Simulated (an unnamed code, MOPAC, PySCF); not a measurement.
Potential energy curve for SH (cation, charge +1), lowest triplet found (which spin is the ground state isn't settled by this scan).

- FCI = full CI/cc-pVTZ, frozen core (unnamed code)
- UHF/cc-pVTZ (unnamed code)
- UMP2 = unnamed code with MP2 on UHF/cc-pVTZ, frozen core
- UCCSD = CCSD on UHF/cc-pVTZ, frozen core (unnamed code)
- UCCSD(T) = CCSD(T) on UHF/cc-pVTZ, frozen core run with the unnamed code
- CASSCF(6,5)/cc-pVTZ (unnamed code)
- MRCISD+Q = FIC MRCISD+Q on CASSCF(6,5)/cc-pVTZ, frozen core (unnamed code)
- NEVPT2 = SC NEVPT2 on CASSCF(6,5)/cc-pVTZ, frozen core run with the unnamed code
- NEVPT4(SD) = unnamed code with FIC NEVPT4(SD) on CASSCF(6,5)/cc-pVTZ, frozen core
- UCCSDT = unnamed code with CCSDT on UHF/cc-pVTZ, frozen core
- UCCSDT(Q) = unnamed code with CCSDT(Q) on UHF/cc-pVTZ, frozen core
- UKS-BLYP = unrestricted BLYP/cc-pVTZ run with the unnamed code
- UKS-PBE = unnamed code with unrestricted PBE/cc-pVTZ
- AM1, unrestricted, heats of formation (MOPAC)
- PM6, unrestricted, heats of formation (MOPAC)
- UKS-B3LYP/6-31G* = unrestricted B3LYP/6-31G*, spherical d (PySCF)
- UHF/3-21G = unrestricted Hartree-Fock/3-21G (PySCF 2.14.0)
- UKS-LDA (SVWN5)/6-31G* = unrestricted LDA (SVWN5)/6-31G*, spherical d in PySCF 2.14.0
- UMP2/3-21G = unrestricted MP2 (frozen core)/3-21G in PySCF 2.14.0

Minimum and curvature come from a quartic fit to the scan points round the minimum, the wavenumber from the most abundant isotopes. The energy at the longest distance isn't given for restricted levels, nor where a curve turns over.

| method | R at the minimum / Å | force constant / mdyn Å⁻¹ | E(4.58 Å) − E(min) / kcal/mol | harmonic wavenumber / cm⁻¹ |
|---|---|---|---|---|
| FCI | 1.369 | 3.72 | 81.9 | 2540 |
| UHF | 1.351 | 4.23 | 61.5 | 2710 |
| UMP2 | 1.361 | 3.95 | 77.4 | 2620 |
| UCCSD | 1.366 | 3.80 | 81.1 | 2570 |
| UCCSD(T) | 1.368 | 3.74 | 81.7 | 2550 |
| CASSCF(6,5) | 1.367 | 3.58 | 71.4 | 2490 |
| MRCISD+Q | 1.371 | 3.83 | 81.5 | 2580 |
| NEVPT2 | 1.376 | 3.85 | 78.0 | 2590 |
| NEVPT4(SD) | 1.373 | 3.81 | 80.7 | 2570 |
| UCCSDT | 1.369 | 3.72 | 81.7 | 2540 |
| UCCSDT(Q) | 1.369 | 3.72 | 81.7 | 2540 |
| UKS-BLYP | 1.385 | 3.40 | 73.8 | 2430 |
| UKS-PBE | 1.385 | 3.47 | 74.8 | 2450 |
| AM1 | 1.321 | 1.89 | 67.7 | 1810 |
| PM6 | 1.317 | 4.12 | 79.2 | 2680 |
| UKS-B3LYP/6-31G* | 1.370 | 3.86 | 77.7 | 2590 |
| UHF/3-21G | 1.372 | 3.41 | 39.0 | 2430 |
| UKS-LDA (SVWN5)/6-31G* | 1.388 | 3.54 | 77.1 | 2480 |
| UMP2/3-21G | 1.387 | 3.19 | 85.9 | 2350 |

The unrestricted determinant behind UHF, UMP2, UCCSD, UCCSD(T), UCCSDT, UCCSDT(Q) is spin-contaminated at 1.83 to 4.58 Å (<S²> up to 3.0, against 2.00 for a pure triplet). The unrestricted determinant behind UKS-BLYP, UKS-PBE is spin-contaminated at 2.16 to 4.58 Å (<S²> up to 2.7, against 2.00 for a pure triplet). The unrestricted determinant behind UKS-B3LYP/6-31G* is spin-contaminated at 2.16 to 4.58 Å (<S²> up to 2.8, against 2.00 for a pure triplet). The unrestricted determinant behind UHF/3-21G, UMP2/3-21G is spin-contaminated at 1.71 to 4.58 Å (<S²> up to 3.0, against 2.00 for a pure triplet). The unrestricted determinant behind UKS-LDA (SVWN5)/6-31G* is spin-contaminated at 2.41 to 4.58 Å (<S²> up to 2.7, against 2.00 for a pure triplet).
